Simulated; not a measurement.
**SnH2C (chair-type functionalised monolayer): G0W0 under other settings**

A base run on SnH2C (chair-type functionalised monolayer), then changed inputs.

Method: G0W0 on PBE, plane waves, PAW; PAW set soft_1.

## (1) Set-up

The cell holds 4 atoms: 1 C, 1 Sn and 2 H. Its edges and angles: a = 3.605 Å, b = 3.605 Å, c = 30.200 Å, α = 90.0°, β = 90.0°, γ = 120.0°. Vacuum lies along c.

Coordinates:

```cif
data_structure
_symmetry_space_group_name_H-M 'P 1'
_symmetry_Int_Tables_number 1
_cell_length_a 3.6052
_cell_length_b 3.6052
_cell_length_c 30.2000
_cell_angle_alpha 90.000
_cell_angle_beta 90.000
_cell_angle_gamma 120.000
_cell_volume 339.94
loop_
_atom_site_label
_atom_site_type_symbol
_atom_site_fract_x
_atom_site_fract_y
_atom_site_fract_z
_atom_site_occupancy
C1 C 0.33333 0.66667 0.52148 1
Sn2 Sn 0.66667 0.33333 0.49943 1
H3 H 0.33333 0.66667 0.55796 1
H4 H 0.66667 0.33333 0.44204 1
```

The structure was relaxed with PBE. The runs that relaxed it are not among those shown. The Coulomb interaction is cut off across the vacuum.

## (2) The base run: 6×6×1 mesh, 306 empty bands, screening to 54 eV, PAW set soft_1 files

Now the one-shot GW correction: screening in the RPA, then the self-energy of the levels asked for. This step takes PAW set soft_1 files.

input.yaml

```yaml
crystal:
  lattice:
    - [3.6052135561, 0.0, 0.0]
    - [-1.8026067781, 3.1222065257, 0.0]
    - [0.0, 0.0, 30.2]
  atoms:
    - { symbol: C, position: [0.3333333333, 0.6666666667, 0.5214790811] }
    - { symbol: Sn, position: [0.6666666667, 0.3333333333, 0.4994250545] }
    - { symbol: H, position: [0.3333333333, 0.6666666667, 0.5579564169] }
    - { symbol: H, position: [0.6666666667, 0.3333333333, 0.4420435831] }
  periodic: [true, true, false]
kpoints:
  mp_grid: { grid: [6, 6, 1] }
hamiltonian:
  xc: pbe
  pseudopotentials: { kind: paw, paw: { folder: soft_1 } }
scf:
  occupations: { method: fixed }
gw:
  n_empty_bands: 306
  ecut_chi: 54.0
  qp_bands: [v2, c2]
  qp_kpoints: band_edges
  screening: { model: contour_deformation }
```

The run is started by

```
dft run input.yaml --threads 4 --pin off --max-ram 17510MiB --backend cpu --events-out ev --progress --plain --runs-dir out
```

Numbers of over 12 decimals in the logs are rounded to 6 here.

Log:

```text
Engine: dft, aarch64-unknown-linux-gnu
Pseudopotentials: kind: paw
Pseudopotential: C, paw, valence charge 4, recommended cutoff 420 eV (normal), soft_1/C.paw
Pseudopotential: Sn, paw, valence charge 14, recommended cutoff 420 eV (normal), soft_1/Sn.paw
Pseudopotential: H, paw, valence charge 1, recommended cutoff 420 eV (normal), soft_1/H.paw
Functional definition: PBE
  parameter kappa = 0.804
  parameter beta = 0.066725
  exchange = pbe_x(kappa = kappa, mu = beta*pi^2/3)
  correlation = pbe_c(beta = beta)
Crystal: 4 atoms, lattice volume = 339.938 Å³
Basis set: ecut = 420 eV, 6557 PW (Γ)
Bands: 14, of which v1, the nominal top of the filled ones, is band 10 counted from 1 (9 counted from 0)
Symmetry: 6 space group operations
Space group: P3m1 (ITA 156), of the structure as read, at distance tolerance 7.0e-5 Å
k-points: 7 of 36 (time reversal used)
Non-local potential: C, projectors of the file, l = 0: 2, l = 1: 2, l = 2: 1
Non-local potential: Sn, projectors of the file, l = 0: 2, l = 1: 2, l = 2: 2, l = 3: 1
Non-local potential: H, projectors of the file, l = 0: 2, l = 1: 1
PAW form: soft (Blöchl's): semilocal exchange-correlation on the pseudo side does not see the compensation charge
PAW one-centre angular grid: C, 110 points (default); XC on 64 Gauss nodes
PAW one-centre angular grid: Sn, 590 points (default); XC on 64 Gauss nodes
PAW one-centre angular grid: H, 110 points (default); XC on 64 Gauss nodes
Initial density: superposition of atomic densities (neutral atoms: chi_scale 0, normalization atom)
Initial wavefunctions: pseudopotential atomic-orbital guess
Functional: x = pbe(κ = 0.804, μ = 0.219515), c = pbe(β = 0.066725)
SCF iter   1: F=—  HF=-6308.274673 eV  |F-HF|=—  |Δ(HF+E_count)|=         —  Δρ=4.23e-2  dr2=9.15e0  ethr=3.10e-3  ⟨swp⟩=6.7  Hψ=600  notcnv=0  defer=11
preconditioner: auto → none  [insulator: Δε(μ)=3.742 eV  Ē_g=18.172 eV  n_scr=16 (ndim 8)  ℏωp=9.0 eV  f_vac=0.783  ε∞_Penn≈1.2]
SCF iter   2: F=—  HF=-6306.412384 eV  |F-HF|=—  |Δ(HF+E_count)|=    1.86e0  Δρ=2.60e-2  dr2=3.34e0  ethr=3.10e-3  ⟨swp⟩=5.9  Hψ=366  notcnv=0  defer=14
SCF iter   3: F=—  HF=-6305.737955 eV  |F-HF|=—  |Δ(HF+E_count)|=   6.74e-1  Δρ=8.40e-3  dr2=4.98e-1  ethr=3.10e-3  ⟨swp⟩=5.0  Hψ=329  notcnv=0  defer=13
SCF iter   4: F=—  HF=-6305.639189 eV  |F-HF|=—  |Δ(HF+E_count)|=   9.88e-2  Δρ=4.36e-3  dr2=6.49e-2  ethr=2.49e-3  ⟨swp⟩=3.4  Hψ=217  notcnv=0  defer=13
SCF iter   5: F=—  HF=-6305.628438 eV  |F-HF|=—  |Δ(HF+E_count)|=   1.08e-2  Δρ=1.26e-3  dr2=5.00e-3  ethr=3.25e-4  ⟨swp⟩=3.6  Hψ=180  notcnv=0  defer=14
SCF iter   6: F=—  HF=-6305.628002 eV  |F-HF|=—  |Δ(HF+E_count)|=   4.36e-4  Δρ=3.06e-4  dr2=1.74e-4  ethr=2.50e-5  ⟨swp⟩=4.1  Hψ=204  notcnv=0  defer=14
[...]
E_local      = -22663.654639  (includes V_loc(G=0)·N_el)
  E_nonlocal   = 169.676110
  E_hartree    = 11178.120564
  E_xc         = -189.168588
  E_vxc        = -159.283708  (∫ρ·V_xc dr)
  E_paw        = -4472.473594  (= ΣΔE_a)
  E_vpaw       = -335.515220  (= ΣTr[D̂ρ^β])
  E_aug_tail   = -0.001720  (compensation charges beyond the density's cutoff)
  E_ewald      = 9391.542128
  E_smearing   = -0.000000  (= −TS)
  E_closure    = 0.000000  (closes the sum)
  Σ components = -6305.628096   (vs F -6305.628096, Δ=0.00e0)
--- Band table (eV; the first three rows and the last of 7) ---
  k-point 0: bands = [... 6 lower, -11.6384, -7.2255, -4.9086, -4.9086, -2.7495, -1.0758 (-1.0775°), -0.3093, -0.0972]
  k-point 1: bands = [... 6 lower, -11.4989, -7.2447, -6.5980, -5.3748, -1.6449 (-1.6449°), -0.6228 (-0.6243°), 0.0511, 0.1824]
  k-point 2: bands = [... 6 lower, -11.4217, -8.6962, -7.1566, -6.1306, -1.4751, 0.0189 (0.0189°), 0.3727, 1.2736]
  k-point 6: bands = [... 6 lower, -11.6433, -8.8272, -8.5146, -7.1683, -0.0971, 0.8183, 1.0334, 1.7839]
  ° read free of the cell's end (the report's vacuum.weakly_bound_levels)
--- G₀W₀: contour deformation, 6 samples at zero and on the imaginary axis and 2 off it, 36 q-points, 306 empty bands' worth ---
  eigenvalues of the whole cell's RPA ε∞ on this k-mesh (on a slab, of 1 + 4πα/V) = 1.1129, 1.9601, 1.9601; static W/v taken at q = 0 is 0.674401
  gw.qp_kpoints: band_edges: 4 of 7 stored k-points solved, in 1 pass; an edge of the gap read off the rows below is read off those points alone
    valence top: of the k-points left out ik 4 came nearest to being solved in a further pass, in band 10 (counted from 1, as in the quasiparticle table): it holds the edge there only if its correction is more favourable than any solved in that band by at least 1.518 eV; those differ by 0.218 eV
    conduction bottom: of the k-points left out ik 4 came nearest to being solved in a further pass, in band 12 (counted from 1, as in the quasiparticle table): it holds the edge there only if its correction is more favourable than any solved in that band by at least 2.169 eV; those differ by 0.613 eV
    ik  band        ε_KS         Σx   Σc(E_QP)       V_xc       Z   E_QP_lin       E_QP  E_QP is
     0     9     -4.9086   -17.8276     1.6709   -15.7502  0.7558    -5.3195    -5.3151  root
     0    10     -4.9086   -17.8276     1.6709   -15.7502  0.7558    -5.3195    -5.3151  root
     0    11     -2.7495    -8.2845    -2.8671   -12.1055  0.7917    -1.7679    -1.7956  root
     0    12     -1.0758    -2.0454    -1.4831    -3.9577  0.8738    -0.6423    -0.6468  root
     1     9     -6.5980   -17.0817     2.0401   -14.3683  0.7460    -7.2872    -7.2712  root
     1    10     -5.3748   -17.6206     1.8018   -15.3368  0.7536    -5.8632    -5.8567  root
     1    11     -1.6449    -6.5099    -2.7715   -10.1909  0.7987    -0.7092    -0.7354  root
     1    12     -0.6228    -3.6250    -1.9143    -6.1992  0.8485     0.0481     0.0370  root
[...]
3     9     -7.2339   -16.5062     2.5209   -12.8333  0.7468    -8.4408    -8.3858  root
     3    10     -6.4525   -17.3185     2.1622   -14.5321  0.7460    -7.0891    -7.0766  root
     3    11     -1.6272    -7.6751    -3.2139   -11.7979  0.7870    -0.6913    -0.7183  root
     3    12     -0.1100    -5.8594    -3.2791   -10.1807  0.7915     0.9716     0.9322  root
[key lines of the parts left out:]
SCF converged after 9 iterations
Free energy (F): -6305.628096 eV
Fermi energy:    -4.908566 eV
```

Elapsed: 99 s, on 4 threads of Arm Neoverse V1, shared host; peak memory 2.7 GiB; 6.4 min of CPU time.

In the SCF lines HF is the Harris–Foulkes energy and dr2 the Hartree energy of the density residual, in eV; the loop may stop once dr2 is under the threshold and the program's other checks hold. Hψ counts applications of the Hamiltonian.

Numbers from this step:

```
bands summed                                 : 316
plane waves in the screening matrix          : 301
q-points in the mesh                         : 36
G0W0 gap on the mesh                         : 3.520 eV
k of the valence top                         : 0, 0, 0
k of the conduction bottom                   : 0, 0, 0
starting gap on the mesh                     : 2.159 eV
Z at the valence top                         : 0.7558
Z at the conduction bottom                   : 0.7917
least direct G0W0 gap on the computed points : 3.520 eV
```

The gap on the mesh goes from 2.16 eV to 3.52 eV, a correction of +1.36 eV. Between the two edge states, bare exchange in place of the xc potential would open the gap by 5.90 eV, and correlation takes back 4.54 eV.

## (3) Variant: frequency model

input.yaml: that of step 2 with these lines changed.

```diff
@@ -23,2 +23,2 @@
   qp_kpoints: band_edges
-  screening: { model: contour_deformation }
+  screening: { model: godby_needs }
```

Log:

```text
[...]
Crystal: 4 atoms, lattice volume = 339.938 Å³
Basis set: ecut = 420 eV, 6557 PW (Γ)
Bands: 14, of which v1, the nominal top of the filled ones, is band 10 counted from 1 (9 counted from 0)
[... 1 set-up line left out ...]
[...]
k-points: 7 of 36 (time reversal used)
[...]
SCF iter   1: F=—  HF=-6308.274673 eV  |F-HF|=—  |Δ(HF+E_count)|=         —  Δρ=4.23e-2  dr2=9.15e0  ethr=3.10e-3  ⟨swp⟩=6.7  Hψ=600  notcnv=0  defer=11
[...]
SCF iter   9: F=-6305.628096 eV  HF=-6305.628096 eV  |F-HF|=7.75e-9  |Δ(HF+E_count)|=   2.30e-7  Δρ=1.58e-6  dr2=1.41e-8  ethr=5.00e-10  ⟨swp⟩=13.7  Hψ=665  notcnv=0
SCF 1 converged in 9 iterations: F = -6305.628096 eV  dr2 = 1.41e-8
[...]
NSCF: frozen V_eff on 7 k-points
G₀W₀ screening: q 1/7
[... further progress lines ...]
SCF converged after 9 iterations
Free energy (F): -6305.628096 eV
[...]
Internal energy: -6305.628096 eV  (E = F + TS)
E sigma→0 (E₀):  -6305.628096 eV
Fermi energy:    -4.908566 eV
[...]
--- Band table (eV; the first three rows and the last of 7) ---
  k-point 0: bands = [... 6 lower, -11.6384, -7.2255, -4.9086, -4.9086, -2.7495, -1.0758 (-1.0775°), -0.3093, -0.0972]
  k-point 1: bands = [... 6 lower, -11.4989, -7.2447, -6.5980, -5.3748, -1.6449 (-1.6449°), -0.6228 (-0.6243°), 0.0511, 0.1824]
  k-point 2: bands = [... 6 lower, -11.4217, -8.6962, -7.1566, -6.1306, -1.4751, 0.0189 (0.0189°), 0.3727, 1.2736]
  k-point 6: bands = [... 6 lower, -11.6433, -8.8272, -8.5146, -7.1683, -0.0971, 0.8183, 1.0334, 1.7839]
  ° read free of the cell's end (the report's vacuum.weakly_bound_levels)
--- G₀W₀: ω_p = 30.3941 eV, 36 q-points, 306 empty bands' worth ---
[...]
GN-PPA: 1302692/3370117 pairs with Re ω̃² < 0 across q-mesh
[...]
0     9     -4.9086   -17.8276     1.6520   -15.7502  0.7936    -5.3353    -5.3340  root
     0    10     -4.9086   -17.8276     1.6520   -15.7502  0.7936    -5.3353    -5.3340  root
     0    11     -2.7495    -8.2845    -2.8152   -12.1055  0.8278    -1.7365    -1.7437  root
     0    12     -1.0758    -2.0454    -1.4754    -3.9577  0.9060    -0.6379    -0.6390  root
     1     9     -6.5980   -17.0817     1.9604   -14.3683  0.7941    -7.3556    -7.3509  root
     1    10     -5.3748   -17.6206     1.7699   -15.3368  0.7934    -5.8906    -5.8887  root
     1    11     -1.6449    -6.5099    -2.7176   -10.1909  0.8376    -0.6745    -0.6815  root
     1    12     -0.6228    -3.6250    -1.8845    -6.1992  0.8835     0.0698     0.0669  root
[...]
3     9     -7.2339   -16.5062     2.3476   -12.8333  0.8004    -8.5753    -8.5591  root
     3    10     -6.4525   -17.3185     2.1003   -14.5321  0.7907    -7.1426    -7.1386  root
     3    11     -1.6272    -7.6751    -3.1807   -11.7979  0.8254    -0.6781    -0.6851  root
     3    12     -0.1100    -5.8594    -3.2102   -10.1807  0.8338     1.0115     1.0011  root
```

Wall time 93 s (4 threads); peak memory 2.7 GiB; 6.1 min of CPU time.

The G0W0 gap on the mesh is 3.590 eV.

Against the base:

| setting | base | variant |
| --- | --- | --- |
| frequency model | contour deformation | plasmon pole |

```csv
quantity,variant,base
starting gap on the mesh,2.159,2.159
G0W0 gap on the mesh,3.590,3.520
least direct G0W0 gap on the computed points,3.590,3.520
Z at the valence top,0.794,0.756
Z at the conduction bottom,0.828,0.792
```

## (4) Results

| Property | Result |
| --- | --- |
| base | 3.52 eV, 99 s |
| frequency model | 3.59 eV, 93 s |

**Reading.** Frequency model: the gap moves by +0.07 eV. All runs here use a coarse mesh and modest cutoffs; they test settings and are not final values. The mesh in the plane is coarse for a sheet; gap and any exciton binding can still move on denser ones. The many-body steps are scalar-relativistic: spin-orbit coupling is not in them.

[Paths, hosts, dates, memory and timing lines, banners, echoed tables and standing remarks are left out of the program output.]

[Logs are printed without paths, hosts, clocks, repeated set-up lines and the standing remarks that a program may print on its own settings, such as how far it seeks lower states.]

[Runs of the session that timed out or met a known fault of the program may be left out.]

[Cells called generated may have been cut or substituted from an entry of the Crystallography Open Database or the Materials Project.]

[Hosts, paths, dates, database ids (printed as entryN), source tags and the programs' standing remarks are cut or masked in the printed files.]
